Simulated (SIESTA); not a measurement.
Input and output of a self-consistent single point for VB4Os (P1, 6 atoms in the cell) (SIESTA)

Computed with LDA PW92, numerical atomic orbitals TZP, PseudoDojo LDA standard norm-conserving potentials (rewritten from UPF to PSML) (SIESTA).

Input as run:

```
# files in the folder: V.psml B.psml Os.psml (PseudoDojo LDA standard)
SystemName  VB4Os
SystemLabel siesta

NumberOfAtoms                6
NumberOfSpecies              3
%block ChemicalSpeciesLabel
  1 23 V
  2 5 B
  3 76 Os
%endblock ChemicalSpeciesLabel
LatticeConstant              1.0 Bohr
%block LatticeVectors
     5.437668026    0.000000000    0.000000000
    -2.718834013    4.709157818    0.000000000
     0.000000000    0.000000000   14.085470512
%endblock LatticeVectors
AtomicCoordinatesFormat      Ang
%block AtomicCoordinatesAndAtomicSpecies
     0.016896621    0.045727815    0.023106501  1
     0.004424141    0.082656451    5.288369976  2
     0.046123287    0.026484753    2.113372757  2
    -0.055478007    1.510398440    5.893969007  2
    -0.046297375    1.624827624    1.509778775  2
     0.034327017    1.693865410    3.805670530  3
%endblock AtomicCoordinatesAndAtomicSpecies

XC.functional                LDA
XC.authors                   PW92
PAO.BasisSize                TZP
PAO.EnergyShift              0.005 Ry
MeshCutoff                   350 Ry
%block kgrid.MonkhorstPack
    8   0   0  0.0
    0   8   0  0.0
    0   0   3  0.0
%endblock kgrid.MonkhorstPack
OccupationFunction           FD
ElectronicTemperature        50.0 meV

MaxSCFIterations             150
SCF.Mixer.Method             Pulay
SCF.Mixer.Weight             0.25
SCF.Mixer.History            6
SCF.DM.Tolerance             1.0E-05
Diag.ParallelOverK           true
WriteForces                  true
```

The program printed (abridged):

```
reinit: Reading from file input.fdf

reinit: System Name: VB4Os
reinit: System Label: siesta

coor:   Atomic-coordinates input format  =     Cartesian coordinates
coor:                                          (in Angstroms)

siesta: Atomic coordinates (Bohr) and species
siesta:      0.03193   0.08641   0.04366  1        1
siesta:      0.00836   0.15620   9.99357  2        2
siesta:      0.08716   0.05005   3.99370  2        3
siesta:     -0.10484   2.85424  11.13799  2        4
siesta:     -0.08749   3.07048   2.85307  2        5
siesta:      0.06487   3.20094   7.19168  3        6

siesta: System type = bulk

initatomlists: Number of atoms, orbitals, and projectors:      6   118    82

siesta: ******************** Simulation parameters ****************************
redata: Spin configuration                          = none
redata: Time-Reversal Symmetry                      = T
redata: Number of Atomic Species                    =        3
redata: Mesh Cutoff                                 =   350.0000 Ry
redata: Net charge of the system                    =     0.0000 |e|
redata: Min. number of SCF Iter                     =        0
redata: Max. number of SCF Iter                     =      150
redata: SCF convergence failure will abort job
redata: SCF mix quantity                            = Hamiltonian
redata: Mix DM or H after convergence               =   F
redata: Recompute H after scf cycle                 =   F
redata: Mix DM in first SCF step                    =   T
redata: No kicks to SCF
redata: DM Mixing Weight for Kicks                  =     0.5000
redata: Require Harris convergence for SCF          =   F
redata: Harris energy tolerance for SCF             =     0.000100 eV
redata: Require DM convergence for SCF              =   T
redata: DM tolerance for SCF                        =     0.000010
redata: Require EDM convergence for SCF             =   F
redata: EDM tolerance for SCF                       =     0.001000 eV
redata: Require H convergence for SCF               =   T
redata: Hamiltonian tolerance for SCF               =     0.001000 eV
redata: Require (free) Energy convergence for SCF   =   F
redata: (free) Energy tolerance for SCF             =     0.000100 eV
redata: Using DFT-D3 dispersion                     =   F
redata: Using Saved Data (generic)                  =   F
redata: Method of Calculation                       = Diagonalization
redata: Electronic Temperature                      =   580.2259 K
redata: Number of TDED substeps                     =        3
redata: Dynamics option                             = Single-point calculation
redata: Save all siesta data in one NC              =   F
redata: ***********************************************************************

%block SCF.Mixers
  Pulay
%endblock SCF.Mixers

%block SCF.Mixer.Pulay
  # Mixing method
  method pulay
  variant stable

  # Mixing options
  weight 0.2500
  weight.linear 0.2500
  history 6
%endblock SCF.Mixer.Pulay

DM_history_depth set to one: no extrapolation allowed by default for geometry relaxation
Size of DM history Fstack: 1
Total number of electrons:    41.000000
Total ionic charge:    41.000000

* ProcessorY, Blocksize:    1  64

* Orbital distribution balance (max,min):   118   118

k-point displ. along   1 input, could be:     0.00    0.50
k-point displ. along   2 input, could be:     0.00    0.50
 Kpoints in:          120 . Kpoints trimmed:          110

siesta: k-grid: Number of k-points = 110
siesta: k-points from Monkhorst-Pack grid
siesta: k-cutoff (effective) =    11.181 Ang
siesta: k-point supercell and displacements
siesta: k-grid:     8     0     0      0.000
siesta: k-grid:     0     8     0      0.000
siesta: k-grid:     0     0     3      0.000

diag: Algorithm                                     = D&C
diag: Parallel over k                               =   F
diag: Use parallel 2D distribution                  =   F
diag: Parallel block-size                           = 64
diag: Parallel distribution                         =     1 x     1
diag: Used triangular part                          = Lower
diag: Absolute tolerance                            =  0.100E-15
diag: Orthogonalization factor                      =  0.100E-05
diag: Memory factor                                 =  1.0000

superc: Internal auxiliary supercell:     9 x     9 x     3  =     243
superc: Number of atoms, orbitals, and projectors:   1458  28674  19926

                        Single-point calculation

superc: Internal auxiliary supercell:     9 x     9 x     3  =     243
superc: Number of atoms, orbitals, and projectors:   1458  28674  19926

outcell: Unit cell vectors (Ang):
        2.877490    0.000000    0.000000
       -1.438745    2.491979    0.000000
        0.000000    0.000000    7.453710

outcell: Cell vector modules (Ang)   :    2.877490    2.877490    7.453710
outcell: Cell angles (23,13,12) (deg):     90.0000     90.0000    120.0000
outcell: Cell volume (Ang**3)        :     53.4479
new_DM -- step:     1
Initializing Density Matrix...

Attempting to read DM from file... Failed...
DM filled with atomic data:

InitMesh: MESH = 30 x 30 x 90 = 81000
InitMesh: Mesh cutoff (required, used) =   350.000   400.549 Ry

stepf: Fermi-Dirac step function

        iscf     Eharris(eV)        E_KS(eV)     FreeEng(eV)     dDmax    Ef(eV) dHmax(eV)
   scf:    1    -4893.788281    -5036.140344    -5036.159330  1.421176 -5.464455 41.076190
   scf:    2    -4424.461348    -4901.930114    -4901.954089  1.299824 -6.707966 69.811946
   scf:    3    -5042.774075    -5081.541788    -5081.560821  1.214757 -7.288840 11.102617
   scf:    4    -5082.159022    -5084.518299    -5084.538114  0.181064 -7.012739  3.577733
   scf:    5    -5084.668035    -5084.846561    -5084.867631  0.079225 -7.066859  0.914290
   scf:    6    -5084.775506    -5084.817586    -5084.838933  0.015500 -7.080074  1.411816
   [... 5 lines left out ...]
   scf:   12    -5084.887307    -5084.887305    -5084.908515  0.000082 -7.069099  0.001008
   scf:   13    -5084.887305    -5084.887305    -5084.908515  0.000028 -7.069215  0.000412
   scf:   14    -5084.887305    -5084.887305    -5084.908515  0.000012 -7.069241  0.000387
   scf:   15    -5084.887305    -5084.887305    -5084.908515  0.000021 -7.069337  0.000079
   scf:   16    -5084.887305    -5084.887305    -5084.908515  0.000009 -7.069350  0.000125

SCF Convergence by DM+H criterion
max |DM_out - DM_in|         :     0.0000094425
max |H_out - H_in|      (eV) :     0.0001245429
SCF cycle converged after 16 iterations

Using DM_out to compute the final energy and forces

siesta: E_KS(eV) =            -5084.8873

siesta: E_KS - E_eggbox =     -5084.8873

siesta: Atomic forces (eV/Ang):
     1   -0.123320   -0.670318   -0.410454
     2    0.161468   -3.707611   -1.151470
     3   -0.612949   -0.415261    1.351019
     4    0.192847    4.136832    2.520445
     5    0.827521    0.880606   -0.062151
     6   -0.448121   -0.224339   -2.255363
   Tot   -0.002554   -0.000091   -0.007975
   Max    4.136832
   Res    1.639950    sqrt( Sum f_i^2 / 3N )
   Max    4.136832    constrained

Stress tensor Voigt[x,y,z,yz,xz,xy] (kbar):      146.09      -41.81       67.68      -44.33        3.72       29.71
(Free)E + p*V (eV/cell)    -5086.8207
Target enthalpy (eV/cell)    -5084.9085

siesta: Program's energy decomposition (eV):
siesta: Ebs     =     -1214.322346
siesta: Eions   =      7342.263138
siesta: Ena     =      1247.593267
siesta: Ekin    =      1810.669905
siesta: Enl     =       164.382902
siesta: Eso     =         0.000000
siesta: Edftu   =         0.000000
siesta: DEna    =        35.242681
siesta: DUscf   =         2.469687
siesta: DUext   =         0.000000
siesta: Ex      =      -910.182669
siesta: Ec      =       -92.799940
siesta: Exc     =     -1002.982609
siesta: Eharris =     -5084.887305
siesta: Etot    =     -5084.887305
siesta: FreeEng =     -5084.908515

siesta: Atomic forces (eV/Ang):
siesta:      1   -0.123320   -0.670318   -0.410454
siesta:      2    0.161468   -3.707611   -1.151470
siesta:      3   -0.612949   -0.415261    1.351019
siesta:      4    0.192847    4.136832    2.520445
siesta:      5    0.827521    0.880606   -0.062151
siesta:      6   -0.448121   -0.224339   -2.255363
siesta: ----------------------------------------
siesta:    Tot   -0.002554   -0.000091   -0.007975

siesta: Stress tensor (static) (eV/Ang**3):
siesta:     0.091180    0.018544    0.002321
siesta:     0.018544   -0.026093   -0.027667
siesta:     0.002321   -0.027667    0.042245

siesta: Cell volume =         53.447906 Ang**3

siesta: Pressure (static):
siesta:                Solid            Molecule  Units
siesta:          -0.00038966         -0.00105645  Ry/Bohr**3
siesta:          -0.03577728         -0.09699916  eV/Ang**3
siesta:         -57.32152758       -155.40978492  kBar
```

The run converged in 16 iterations.

The starting cell comes from a database of computed structures (which also holds hypothetical and non-ambient phases and stackings), without a prior relaxation at this level. Its atoms were displaced at random from the sites of space group no. 187. Spin polarisation is off. Values carry the incompleteness of an atom-centred basis. With a pressure of about -6 GPa the cell is away from its equilibrium volume at this level. Forces in this geometry exceed 1 eV/Å.

Cost on one core of a shared machine: roughly 5 min.
